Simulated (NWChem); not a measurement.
Two isomers of C2H3ClO2Si, each optimised at PBE0/def2-SVP with NWChem. Flexible species stand in one conformer each, which need not be the lowest. 

A: C#C[Si](O)(O)Cl
B: C=C1O[SiH](Cl)O1

Which is lower in energy, by how much, and how do their other properties compare?

A is lower by 3.9 kcal/mol in electronic energy; with zero-point energies, B − A = 5.1 kcal/mol.
```
                                       A      B
---------------------------------  -----  -----
highest occupied level (eV)        -8.39  -6.76
orbital gap (eV)                    8.20   6.38
dipole (D)                          1.34   1.66
highest harmonic frequency (cm⁻¹)   3939   3334
zero-point energy (kcal/mol)        31.4   32.6
```
